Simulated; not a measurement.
Final energies of [Al(Me)2(NH3)]+ in kcal/mol relative to the state "singlet", each level at its own relaxed geometry (unnamed code in def2-TZVP; open shells unrestricted; singlets unrestricted at PBE, unrestricted at r2SCAN, unrestricted at B3LYP (VWN5), unrestricted at PBE0). These are local relaxations, not a global search.

The multiplicity alone is fixed; the levels may sit in different spatial states of the open shells.

The structure taken as zero, at PBE0/def2-TZVP:

```xyz
13

Al     0.0020     0.2674     0.0591
C      1.3727     1.1244    -0.9756
H      2.3690     0.7604    -0.7028
H      1.3662     2.2058    -0.8205
H      1.2482     0.9433    -2.0482
C     -1.3726     0.6092     1.3542
H     -2.3515     0.2542     1.0164
H     -1.4621     1.6782     1.5609
H     -1.1617     0.1090     2.3055
N      0.0036    -1.7018    -0.3708
H     -0.6888    -1.9384    -1.0832
H     -0.2248    -2.2821     0.4367
H      0.8996    -2.0294    -0.7318
```
Charge +1, spin multiplicity 1.

Some of these ends are very flat (a mode under 20 cm⁻¹), so their symmetry is not resolved and earns no star.

```csv
state,ends at PBE0 as,PBE,r2SCAN,B3LYP (VWN5),PBE0
triplet,"bonds of the start, pyramidal, angles summing to 296° (Cs)",68.7,67.8,71.8,71.5
singlet,"bonds of the start, planar with angles of 109°, 109° and 143° (C1)",0.0,0.0,0.0,0.0
```
